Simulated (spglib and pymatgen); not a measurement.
ZnFe$_{3}$C: one structure

An unreduced description of a crystal follows.

```
ZnFe3C
1.0
    5.53425    -3.33607     0.97303
    4.60850    -1.53308    -2.20925
   -0.20407     1.17814     5.19997
C Fe Zn
1 3 1
Direct
  0.54799   0.50719   0.41811
  0.04799   0.00719   0.41811
  0.04799   0.00719   0.91811
  0.04799   0.50719   0.91811
  0.04799   0.50719   0.41811
```

Problem. Find the space group, the conventional cell and the occupied Wyckoff positions.

Solution. Cubic, point group m-3m, Pearson symbol cP5, anti-perovskite structure; the primitive cell holds 5 atoms. Sites, in one of the equivalent choices of origin:

Space group Pm-3m (No. 221); a = b = c = 3.7729 Å, α = β = γ = 90.00°

| atom | site | symmetry | x | y | z |
|---|---|---|---|---|---|
| Zn | 1a | m-3m | 0.0000 | 0.0000 | 0.0000 |
| Fe | 3c | 4/mm.m | 0.0000 | 0.5000 | 0.5000 |
| C | 1b | m-3m | 0.5000 | 0.5000 | 0.5000 |

Coordinates from mp-10266 of the Materials Project (computed, not measured). By spglib and pymatgen, symprec 0.01 Å.
